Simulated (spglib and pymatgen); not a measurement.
Space group I4/mmm (No. 139); a = b = 4.161 Å, c = 8.456 Å, α = β = γ = 90.00°

```csv
atom,site,symmetry,x,y,z
Li,4d,-4m2,0.0000,0.5000,0.2500
Li,2b,4/mmm,0.0000,0.0000,0.5000
In,2a,4/mmm,0.0000,0.0000,0.0000
```

Task: Do the factor-group analysis of the Γ-point phonons.

Result: Point group 4/mmm, 4 atoms in the primitive cell, 12 modes. Γ = B1g + Eg + 3A2u + 3Eu. Acoustic: A2u + Eu. IR active: 2A2u + 2Eu. Raman active: B1g + Eg. Silent: none. (Labels as in phonopy's character tables, standard setting.)

Structure: Materials Project mp-976055, relaxed with DFT. (spglib and pymatgen; tolerance 0.01 Å.)
